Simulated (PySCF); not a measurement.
Gas-phase reaction: 4 GeH₃Cl + 3 GeH₂ = 3 Ge₂H₆ + GeCl₄

Method: PySCF energies plus ideal-gas RRHO corrections (1 bar). † marks an energy on the PBE0/def2-TZVP geometry and frequencies; other levels use their own. MP2 freezes the core. 6-31G* has spherical d functions here. All species are closed-shell singlets. B3LYP is the form with VWN-RPA correlation. Ge: all electrons, no relativistic terms. GeH₂: computed as isolated molecules; such fragments, hydroxides, amides, oligomers or adducts are transient or little studied in the gas. MP2 isn't extrapolated to the basis-set limit.

```tsv
level	ΔH°(298 K), kJ
B3LYP/def2-TZVP†	…
BLYP/def2-TZVP†	-451
HF/6-31G*	…
MP2/def2-SVP†	-609
PBE/def2-SVP	…
PBE0/def2-QZVP†	-578
ωB97X-V/def2-TZVP†	-580
```

Task: Complete the blanks.

Result: 
- B3LYP/def2-TZVP†, ΔH°(298 K), kJ: -488
- HF/6-31G*, ΔH°(298 K), kJ: -442
- PBE/def2-SVP, ΔH°(298 K), kJ: -579
